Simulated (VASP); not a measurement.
# What goes wrong when the gap of LaBi2ClO4 is computed with a bad input

Some runs for the gap of LaBi2ClO4 get a fault in the input on purpose. Which of them show, and how? The starting structure is a cell with measured lattice constants from the literature and the atomic positions of a computed structure of the Materials Project. The atoms were first relaxed with LDA in that cell, in a run that isn't shown, and the relaxed structure is the one below.

Calculated with VASP 6.6.1; Kohn-Sham DFT with plane waves and PAW; LDA.

## 1. Starting point

The structure is tetragonal, space group P4/mmm (No. 123). The conventional cell has a = 3.986 Å, b = 3.986 Å, c = 9.106 Å, α = 90.00°, β = 90.00°, γ = 90.00°. Bi has 4 O at 2.25 Å nearest. La has 8 O at 2.48 Å nearest. Nearest to Cl lie 8 Bi at 3.46 Å. Nearest to O lie 2 Bi at 2.25 Å and 2 La at 2.48 Å. Farther neighbours and most contacts between anions are not listed.

As a file:

```xyz
8
Lattice="3.9863 0.0000 0.0000 0.0000 3.9863 0.0000 0.0000 0.0000 9.1063" Properties=species:S:1:pos:R:3 pbc="T T T"
Bi    1.9931    1.9931    6.5676
Bi    1.9931    1.9931    2.5387
La    0.0000    0.0000    0.0000
Cl    0.0000    0.0000    4.5531
O     1.9931    0.0000    7.6222
O     1.9931    0.0000    1.4841
O     0.0000    1.9931    7.6222
O     0.0000    1.9931    1.4841
```

## 2. Reference bands

INCAR reads:

```
SYSTEM = LaBi2ClO4
PREC = Accurate
ENCUT = 460
EDIFF = 1E-06
NELM = 100
ISMEAR = 0
SIGMA = 0.03
LREAL = .FALSE.
ALGO = Normal
GGA = CA
NBANDS = 56
LORBIT = 11
LWAVE = .FALSE.
LCHARG = .FALSE.
KPAR = 8
LASPH = .TRUE.
```

POSCAR reads:

```
LaBi2ClO4
1.0
    3.9863000000      0.0000000000      0.0000000000
    0.0000000000      3.9863000000      0.0000000000
    0.0000000000      0.0000000000      9.1063000000
Bi La Cl O
2 1 1 4
Direct
    0.5000000000      0.5000000000      0.7212144630
    0.5000000000      0.5000000000      0.2787855370
    0.0000000000      0.0000000000      0.0000000000
    0.0000000000      0.0000000000      0.5000000000
    0.5000000000      0.0000000000      0.8370285475
    0.5000000000      0.0000000000      0.1629714525
    0.0000000000      0.5000000000      0.8370285475
    0.0000000000      0.5000000000      0.1629714525
```

KPOINTS reads:

```
Automatic mesh
0
Gamma
6 6 4
0 0 0
```

KPOINTS_OPT reads:

```
Line mode
8
Line-mode
Reciprocal
  0.00000000   0.00000000   0.00000000 GAMMA
  0.00000000   0.50000000   0.00000000 X

  0.00000000   0.50000000   0.00000000 X
  0.50000000   0.50000000   0.00000000 M

  0.50000000   0.50000000   0.00000000 M
  0.00000000   0.00000000   0.00000000 GAMMA

  0.00000000   0.00000000   0.00000000 GAMMA
  0.00000000   0.00000000   0.50000000 Z

  0.00000000   0.00000000   0.50000000 Z
  0.00000000   0.50000000   0.50000000 R

  0.00000000   0.50000000   0.50000000 R
  0.50000000   0.50000000   0.50000000 A

  0.50000000   0.50000000   0.50000000 A
  0.00000000   0.00000000   0.50000000 Z

  0.00000000   0.50000000   0.00000000 X
  0.00000000   0.50000000   0.50000000 R

  0.50000000   0.50000000   0.00000000 M
  0.50000000   0.50000000   0.50000000 A
```

The projector-augmented-wave data sets are Bi_d, La, Cl and O (LDA family, release 64).

The run is started by

```
mpirun -np 8 vasp_std
```

The program printed:

```text
[banner, memory and clock lines left out]
running    8 mpi-ranks, on    1 nodes
 distrk:  each k-point on    1 cores,    8 groups
 distr:  one band on    1 cores,    1 groups

 POSCAR found type information on POSCAR BiLaClO
 POSCAR found :  4 types and       8 ions
|                                                                             |
|           W    W    AA    RRRRR   N    N  II  N    N   GGGG   !!!           |
|           W    W   A  A   R    R  NN   N  II  NN   N  G    G  !!!           |
|           W    W  A    A  R    R  N N  N  II  N N  N  G       !!!           |
|           W WW W  AAAAAA  RRRRR   N  N N  II  N  N N  G  GGG   !            |
|           WW  WW  A    A  R   R   N   NN  II  N   NN  G    G                |
|           W    W  A    A  R    R  N    N  II  N    N   GGGG   !!!           |
|                                                                             |
|     For optimal performance we recommend to set                             |
|       NCORE = 2 up to number-of-cores-per-socket                            |
|     NCORE specifies how many cores store one orbital (NPAR=cpu/NCORE).      |
|     This setting can greatly improve the performance of VASP for DFT.       |
|     The default, NCORE=1 might be grossly inefficient on modern             |
|     multi-core architectures or massively parallel machines. Do your        |
|     Unfortunately you need to use the default for GW and RPA                |
|     calculations (for HF NCORE is supported but not extensively tested      |
|     yet).                                                                   |
|                                                                             |

 LDA part: xc-table for (Slater(with rela. corr.)+CA(PZ))
 , standard interpolation
 POSCAR, INCAR and KPOINTS ok, starting setup
 FFT: planning ... GRIDC
 FFT: planning ... GRID_SOFT
 FFT: planning ... GRID
 WAVECAR not read
 entering main loop
       N       E                     dE             d eps       ncg     rms          rms(c)
DAV:   1     0.849261712988E+03    0.84926E+03   -0.29629E+04  3944   0.163E+03
DAV:   2     0.105072737749E+03   -0.74419E+03   -0.65602E+03  3616   0.446E+02
DAV:   3    -0.537591715255E+02   -0.15883E+03   -0.15109E+03  3888   0.197E+02
DAV:   4    -0.657064405630E+02   -0.11947E+02   -0.11765E+02  4656   0.579E+01
DAV:   5    -0.663554656137E+02   -0.64903E+00   -0.64759E+00  5824   0.126E+01    0.169E+01
DAV:   6    -0.568326968500E+02    0.95228E+01   -0.27329E+01  5320   0.483E+01    0.709E+00
DAV:   7    -0.564495053011E+02    0.38319E+00   -0.56417E+00  4744   0.141E+01    0.402E+00
DAV:   8    -0.562272996843E+02    0.22221E+00   -0.92181E-01  5232   0.458E+00    0.132E+00
DAV:   9    -0.561924641511E+02    0.34836E-01   -0.11797E-01  5280   0.201E+00    0.496E-01
DAV:  10    -0.561921237524E+02    0.34040E-03   -0.34377E-02  4448   0.111E+00    0.201E-01
DAV:  11    -0.561920823069E+02    0.41445E-04   -0.34167E-03  5408   0.361E-01    0.101E-01
DAV:  12    -0.561921147836E+02   -0.32477E-04   -0.58494E-04  5000   0.140E-01    0.279E-02
DAV:  13    -0.561921209172E+02   -0.61336E-05   -0.72624E-05  5064   0.431E-02    0.162E-02
DAV:  14    -0.561921183556E+02    0.25617E-05   -0.22209E-05  4744   0.261E-02    0.627E-03
DAV:  15    -0.561921185065E+02   -0.15087E-06   -0.36729E-06  4016   0.904E-03
   1 F= -.56192119E+02 E0= -.56192119E+02  d E =-.641228E-28
 Start KPOINTS_OPT (optional k-point list driver)
k-point batch [1-30\72]
       N       E                     dE             ncg
DAV:   1     0.118045016380E+05   -0.23093E+05     3928
DAV:   2    -0.969193593745E+04   -0.21496E+05     3496
DAV:   3    -0.142844863301E+05   -0.45926E+04     4024
DAV:   4    -0.146334015634E+05   -0.34892E+03     4696
DAV:   5    -0.146543780815E+05   -0.20977E+02     5856
DAV:   6    -0.146549243972E+05   -0.54632E+00     4992
DAV:   7    -0.146549611324E+05   -0.36735E-01     6128
DAV:   8    -0.146549624056E+05   -0.12733E-02     5072
DAV:   9    -0.146549624930E+05   -0.87341E-04     5704
DAV:  10    -0.146549624964E+05   -0.34271E-05     2992
DAV:  11    -0.146549624969E+05   -0.45535E-06     2416
[...]
k-point batch [61-72\72]
       N       E                     dE             ncg
DAV:   1     0.360238301988E+05   -0.21412E+05     1512
DAV:   2     0.273332165054E+05   -0.86906E+04     1408
DAV:   3     0.255104905675E+05   -0.18227E+04     1576
DAV:   4     0.253784314177E+05   -0.13206E+03     1904
DAV:   5     0.253705911617E+05   -0.78403E+01     2312
DAV:   6     0.253703291512E+05   -0.26201E+00     2056
DAV:   7     0.253703127335E+05   -0.16418E-01     2376
DAV:   8     0.253703122400E+05   -0.49346E-03     2024
DAV:   9     0.253703122013E+05   -0.38710E-04     2320
DAV:  10     0.253703122003E+05   -0.98293E-06     1256
```

Elapsed: 2 min, on 8 MPI ranks of AMD EPYC 7R43, shared host; peak memory 3.3 GiB; 16 min of CPU time.

Lines that name or quote the potential files are left out of all logs, and their timing lines are given in words.

Parts of OUTCAR (step 2):

```text
ion  position               nearest neighbor table
   1  0.500  0.500  0.721-   5 2.25   7 2.25   5 2.25   7 2.25   3 3.79   3 3.79   3 3.79   3 3.79

  LATTYP: Found a simple tetragonal cell.
 ALAT       =     3.9863000000
 C/A-ratio  =     2.2843990668

 Subroutine GETGRP returns: Found 16 space group operations
 (whereof 16 operations were pure point group operations)

The static configuration has the point symmetry D_4h.

 Found     30 irreducible k-points:

   k-points           NKPTS =     30   k-points in BZ     NKDIM =     30   number of bands    NBANDS=     56

   dimension x,y,z NGX =    28 NGY =   28 NGZ =   64
   dimension x,y,z NGXF=    56 NGYF=   56 NGZF=  128

   ENCUT  =  460.0 eV  33.81 Ry    5.81 a.u.   6.97  6.97 15.92*2*pi/ulx,y,z

   NELECT =      72.0000    total number of electrons

 k-points in reciprocal lattice and weights: Automatic mesh
   0.00000000  0.00000000  0.00000000       0.007
   0.16666667  0.00000000  0.00000000       0.028
   0.33333333  0.00000000  0.00000000       0.028
   0.50000000  0.00000000  0.00000000       0.014
   0.16666667  0.16666667  0.00000000       0.028
   0.33333333  0.16666667  0.00000000       0.056
   0.50000000  0.16666667  0.00000000       0.028
   0.33333333  0.33333333  0.00000000       0.028
   0.50000000  0.33333333  0.00000000       0.028
[...]
0.50000000  0.33333333  0.50000000       0.028
   0.50000000  0.50000000  0.50000000       0.007

 average (electrostatic) potential at core
       1-105.3173       2-105.3173       3 -95.9997       4 -93.0605       5 -69.8399
       6 -69.8399       7 -69.8399       8 -69.8399

 E-fermi :   4.8113

 k-point     1 :       0.0000    0.0000    0.0000
  band No.  band energies     occupation
    ...
     32       3.4276      2.00000
     33       3.6120      2.00000
     34       4.1128      2.00000
     35       4.1128      2.00000
     36       4.1808      2.00000
     37       5.6616      0.00000
     38       8.0935      0.00000
     39       9.9677      0.00000
     40       9.9766      0.00000
     41       9.9766      0.00000
    ...

 k-point     2 :       0.1667    0.0000    0.0000
  band No.  band energies     occupation
    ...
     32       3.4747      2.00000
     33       3.6954      2.00000
     34       3.9849      2.00000
     35       4.0220      2.00000
     36       4.3340      2.00000
     37       6.5381      0.00000
     38       8.1435      0.00000
     39       9.4561      0.00000
     40       9.9640      0.00000
     41       9.9906      0.00000
    ...

 k-point     3 :       0.3333    0.0000    0.0000
  band No.  band energies     occupation
    ...
     32       3.4879      2.00000
     33       3.7845      2.00000
     34       3.8782      2.00000
     35       4.1299      2.00000
     36       4.4181      2.00000
     37       7.8860      0.00000
     38       8.4798      0.00000
     39       8.8432      0.00000
     40       9.8103      0.00000
     41       9.8571      0.00000
    ...

  Total       -5.4405688     -5.4405688     -3.2590999      0.0000000      0.0000000      0.0000000
  in kB      -60.2383376    -60.2383376    -36.0849693      0.0000000      0.0000000      0.0000000
  external PRESSURE =     -52.1872148 kB  Pullay stress =       0.0000000 kB

  energy-cutoff  :      460.00
  volume of cell :      144.70
      direct lattice vectors                 reciprocal lattice vectors
     3.986300000  0.000000000  0.000000000     0.250859193  0.000000000  0.000000000
     0.000000000  3.986300000  0.000000000     0.000000000  0.250859193  0.000000000
     0.000000000  0.000000000  9.106300000     0.000000000  0.000000000  0.109814085

 POSITION                                       TOTAL-FORCE (eV/Angst)
 -----------------------------------------------------------------------------------
      1.99315      1.99315      6.56760        -0.000000      0.000000     -0.018047
      1.99315      1.99315      2.53870         0.000000      0.000000      0.018047
      0.00000      0.00000      0.00000        -0.000000     -0.000000      0.000000
      0.00000      0.00000      4.55315        -0.000000     -0.000000      0.000000
      1.99315      0.00000      7.62223        -0.000000     -0.000000     -0.008654
      1.99315      0.00000      1.48407        -0.000000     -0.000000      0.008654
      0.00000      1.99315      7.62223        -0.000000     -0.000000     -0.008654
      0.00000      1.99315      1.48407        -0.000000     -0.000000      0.008654
 -----------------------------------------------------------------------------------
    total drift:                                0.000000      0.000000      0.000000

  FREE ENERGIE OF THE ION-ELECTRON SYSTEM (eV)
  ---------------------------------------------------
  free  energy   TOTEN  =       -56.1921185065 eV

  energy  without entropy=      -56.1921185065  energy(sigma->0) =      -56.19211851

 total charge
# of ion       s       p       d       f       tot
--------------------------------------------------
    1        1.602   0.927  10.023   0.000  12.552
    2        1.602   0.927  10.023   0.000  12.552
    3        2.038   5.711   0.594   0.260   8.603
    4        1.593   3.471   0.000   0.000   5.065
    5        1.567   3.418   0.000   0.000   4.984
    6        1.567   3.418   0.000   0.000   4.984
    7        1.567   3.418   0.000   0.000   4.984
    8        1.567   3.418   0.000   0.000   4.984
--------------------------------------------------
tot         13.102  24.706  20.640   0.260  58.708

[... 3 further parts left out ...]
```

Spin-orbit coupling is off here; with elements this heavy it can split and shift levels by tenths of an eV, and by up to about 1 eV where a band edge is a 6p state. At this level the cell is under a tension of 5.2 GPa, so at these settings it is away from equilibrium.

The reference gap is 1.076 eV.

## 3. Bands with too few electronic steps

A slip made on purpose: too few electronic steps. Against step 2 the input has NELM = 4.

Edit INCAR of step 2 so:

```diff
@@ -4,3 +4,3 @@
 EDIFF = 1E-06
-NELM = 100
+NELM = 4
 ISMEAR = 0
```

POSCAR is that of step 2.

KPOINTS is that of step 2.

KPOINTS_OPT is that of step 2.

The run is started by

```
mpirun -np 8 vasp_std
```

The program printed:

```text
[banner, memory and clock lines left out]
running    8 mpi-ranks, on    1 nodes
[...]
[... a notice as in an earlier step ...]

 LDA part: xc-table for (Slater(with rela. corr.)+CA(PZ))
 , standard interpolation
 POSCAR, INCAR and KPOINTS ok, starting setup
[...]
entering main loop
       N       E                     dE             d eps       ncg     rms          rms(c)
[... 4 cycles as in an earlier step ...]
|                                                                             |
|           W    W    AA    RRRRR   N    N  II  N    N   GGGG   !!!           |
|           W    W   A  A   R    R  NN   N  II  NN   N  G    G  !!!           |
|           W    W  A    A  R    R  N N  N  II  N N  N  G       !!!           |
|           W WW W  AAAAAA  RRRRR   N  N N  II  N  N N  G  GGG   !            |
|           WW  WW  A    A  R   R   N   NN  II  N   NN  G    G                |
|           W    W  A    A  R    R  N    N  II  N    N   GGGG   !!!           |
|                                                                             |
|     The electronic self-consistency was not achieved in the given           |
|     number of steps (NELM). The forces and other quantities evaluated       |
|     might not be reliable so examine the results carefully. If you find     |
|     spurious results, we suggest increasing NELM, if you were close to      |
|     convergence or switching to a different ALGO or adjusting the           |
|     density mixing parameters otherwise.                                    |
|                                                                             |

   1 F= -.65706441E+02 E0= -.65706441E+02  d E =-.104164E-15
 Start KPOINTS_OPT (optional k-point list driver)
k-point batch [1-30\72]
       N       E                     dE             ncg
DAV:   1     0.111801713773E+05   -0.23717E+05     3936
DAV:   2    -0.972253219014E+04   -0.20903E+05     3488
DAV:   3    -0.142187098460E+05   -0.44962E+04     3872
DAV:   4    -0.145910796527E+05   -0.37237E+03     4672
[...]
k-point batch [61-72\72]
       N       E                     dE             ncg
DAV:   1     0.356605287804E+05   -0.21776E+05     1544
DAV:   2     0.272995513752E+05   -0.83610E+04     1416
DAV:   3     0.255356909608E+05   -0.17639E+04     1552
DAV:   4     0.253989999406E+05   -0.13669E+03     1920
```

Wall time 40 s (8 MPI ranks); peak memory 3.2 GiB.

OUTCAR, selected parts (step 3):

```text
  Total       39.6025712     39.6025712     54.3104678      0.0000000      0.0000000      0.0000000
  in kB      438.4822857    438.4822857    601.3290885      0.0000000      0.0000000      0.0000000
  external PRESSURE =     492.7645533 kB  Pullay stress =       0.0000000 kB

 POSITION                                       TOTAL-FORCE (eV/Angst)
 -----------------------------------------------------------------------------------
      1.99315      1.99315      6.56760         0.000000     -0.000000     -3.002794
      1.99315      1.99315      2.53870        -0.000000     -0.000000      3.002794
      0.00000      0.00000      0.00000         0.000000      0.000000      0.000000
      0.00000      0.00000      4.55315         0.000000      0.000000      0.000000
      1.99315      0.00000      7.62223         0.000000      0.000000      2.577803
      1.99315      0.00000      1.48407         0.000000      0.000000     -2.577803
      0.00000      1.99315      7.62223         0.000000      0.000000      2.577803
      0.00000      1.99315      1.48407         0.000000      0.000000     -2.577803
 -----------------------------------------------------------------------------------
    total drift:                                0.000000      0.000000      0.000000

  FREE ENERGIE OF THE ION-ELECTRON SYSTEM (eV)
  ---------------------------------------------------
  free  energy   TOTEN  =       -65.7064405630 eV

  energy  without entropy=      -65.7064405630  energy(sigma->0) =      -65.70644056

[... 2 parts as in an earlier step ...]

[... 1 further part left out ...]
[key lines of the parts left out:]
E-fermi :   4.0716
```

The electronic loop didn't reach EDIFF within its 4 cycles (NELM).

(Continued in part 2 of 2.)

[Lines on the potential files, build, host, timing and source positions are cut from VASP's logs without a mark.]

[Logs are printed without paths, hosts, clocks, repeated set-up lines and the standing remarks that a program may print on its own settings, such as how far it seeks lower states.]

[Hosts, paths, dates, database ids (printed as entryN), source tags and the programs' standing remarks are cut or masked in the printed files.]
